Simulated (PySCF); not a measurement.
CH4GeO2, SMILES [CH]([GeH2][OH])=O.

Coordinates come from a B3LYP-D3(BJ)/def2-SVP optimisation. The structure was generated by enumeration, and PubChem lists no compound with its InChIKey, so it may never have been made. Other conformers were not sampled.

All values below come from PySCF with TDDFT-PBE/def2-SVPD.

Vertical excitations. 

```csv
state,energy (eV),λ (nm),f,main pairs
S1,3.05,406,0.001,HOMO→LUMO 100 %
S2,4.70,264,0.001,HOMO−1→LUMO 95 %
S3,4.74,261,0.003,HOMO→LUMO+1 94 %
S4,5.36,231,0.003,HOMO−2→LUMO 95 %
S5,5.66,219,0.007,"HOMO→LUMO+2 70 %, HOMO→LUMO+3 28 %"
S6,5.94,209,0.102,"HOMO→LUMO+3 63 %, HOMO→LUMO+2 20 %, HOMO−3→LUMO 12 %"
S7,6.37,195,0.064,"HOMO−3→LUMO 73 %, HOMO→LUMO+4 14 %"
S8,6.64,187,0.070,HOMO→LUMO+4 80 %
S9,6.70,185,0.040,HOMO−1→LUMO+1 96 %
S10,7.05,176,0.038,HOMO→LUMO+5 94 %
T1,2.41,514,0,HOMO→LUMO 100 %
T2,4.57,271,0,HOMO→LUMO+1 87 %
T3,4.59,270,0,HOMO−1→LUMO 87 %
T4,5.13,242,0,HOMO−2→LUMO 96 %
```
Triplets are in the Tamm–Dancoff approximation, which puts them higher than full response would, so one can lie above its singlet here.
